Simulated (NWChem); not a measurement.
System: CH4ClGaO; SMILES [CH3][Ga]([OH])[Cl]

The following NWChem deck was run.

```
start job
memory heap 200 mb stack 900 mb global 1100 mb
geometry units angstroms noautosym nocenter noautoz
  Ga    -0.100156    -0.429229    -0.052183
  Cl     0.185533     1.658517    -0.540880
  C      1.345174    -1.722363    -0.001548
  H      1.826430    -1.785959    -0.988441
  H      0.957287    -2.711295     0.278603
  H      2.105255    -1.408286     0.728607
  O     -1.784957    -0.868379     0.302546
  H     -2.407918    -0.136292     0.243037
end
basis spherical
  Ga library 6-311g**
  Cl library 6-311g**
  C library 6-311g**
  H library 6-311g**
  O library 6-311g**
end
dft
  xc b3lyp
  iterations 150
end
property
  shielding 7 1 2 3 4 5 7 8
  efieldgrad
end
task dft property
```

The geometry was optimised at PBE0/def2-SVP. B3LYP is NWChem's, with the RPA form of VWN correlation.

GIAO values for the isolated, static molecule; σ is the absolute isotropic shielding, δ = σ(reference) − σ with the isolated reference molecule computed at the same levels (13C: tetramethylsilane, 1H: tetramethylsilane, 17O: water).

Atoms are numbered as in the input.

Give the results of this calculation. (B3LYP/6-311G** (spherical d), GIAO.) Quantities: σ Ga1 (ppm); σ Cl2 (ppm); δ C3 (ppm); δ H4 (rotor mean) (ppm); δ O7 (ppm); δ H8 (ppm).


| Item | Value |
|---|---|
| σ Ga1 (ppm) | 1316.3 |
| σ Cl2 (ppm) | 864.8 |
| δ C3 (ppm) | -5.4 |
| δ H4 (rotor mean) (ppm) | 0.42 |
| δ O7 (ppm) | 122.3 |
| δ H8 (ppm) | 2.70 |
